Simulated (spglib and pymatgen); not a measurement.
## Y₃(SiNi₃)₂: one structure

```cif
data_Ni24Si8Y12
_chemical_formula_sum 'Y12 Si8 Ni24'
_space_group_name_H-M_alt 'Im-3m'
_space_group_IT_number 229
_space_group_name_Hall '-I 4 2 3'
_cell_length_a 8.77979
_cell_length_b 8.77979
_cell_length_c 8.77979
_cell_angle_alpha 90.000
_cell_angle_beta 90.000
_cell_angle_gamma 90.000
loop_
_atom_site_label
_atom_site_type_symbol
_atom_site_symmetry_multiplicity
_atom_site_Wyckoff_symbol
_atom_site_fract_x
_atom_site_fract_y
_atom_site_fract_z
_atom_site_occupancy
Y1 Y 12 e 0.00000 0.00000 0.28550 1
Si1 Si 8 c 0.25000 0.25000 0.25000 1
Ni1 Ni 24 h 0.00000 0.33016 0.33016 1
```

Question: List the strongest reflections for Cu Kα radiation (λ = 1.54184 Å).

Answer: Simulated powder pattern, Cu Kα, λ = 1.54184 Å (kinematic, ideal powder, no thermal factors, no anomalous dispersion; the 30 strongest lines at most, above 1 %, up to 2θ = 90°):

```csv
2θ (°),I/Imax (%),hkl
14.27,9.8,(110)
24.84,1.3,(211)
28.76,12,(220)
32.24,22,(310)
35.42,12,(222)
38.36,33,(321)
41.12,16,(400)
43.74,100,(330)+(411)
46.24,3.4,(420)
53.20,3.7,(510)+(431)
57.49,2.6,(521)
59.56,3.2,(440)
61.59,7.0,(433)+(530)
63.58,11,(600)+(442)
65.54,17,(532)+(611)
71.24,14,(622)
74.94,3.1,(444)
76.76,2.9,(550)+(543)
80.37,21,(633)+(552)
82.16,1.0,(642)
83.94,5.8,(730)
87.48,7.0,(651)+(732)
```

The structure is the DFT-relaxed one (GGA, GGA+U or r2SCAN) of Materials Project entry mp-1207795. By spglib and pymatgen, symprec 0.01 Å.
